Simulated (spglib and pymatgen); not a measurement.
**NdAlGa structure problem**

A powder of NdAlGa is hexagonal.

Simulated powder pattern, Fe Kα, λ = 1.93735 Å (kinematic, ideal powder, no thermal factors, no anomalous dispersion; the 18 strongest lines at most, above 1 %, up to 2θ = 90°):

```tsv
2θ (°)	I/Imax (%)
26.50	2.0
29.74	28
40.25	100
52.79	36
54.56	11
60.02	1.6
61.77	3.9
63.38	7.3
68.41	22
79.36	23
85.54	3.4
86.97	3.3
```

Q: Index the lines and give the lattice centring and cell parameters.

A: Centring P, a = b = 4.3581 Å, c = 4.2271 Å, α = β = 90.00°, γ = 120.00°. Lines: 26.50° (0001), 29.74° (1 0 -1 0), 40.25° (1 0 -1 1), 52.79° (1 1 -2 0), 54.56° (0002), 60.02° (1 1 -2 1), 61.77° (2 0 -2 0), 63.38° (1 0 -1 2), 68.41° (2 0 -2 1), 79.36° (1 1 -2 2), 85.54° (2 1 -3 0), 86.97° (2 0 -2 2). The structure behind the pattern has space group P-6m2 (No. 187); the lines alone need not fix it.

Coordinates from mp-1220166 of the Materials Project (computed, not measured). By spglib and pymatgen, symprec 0.01 Å.
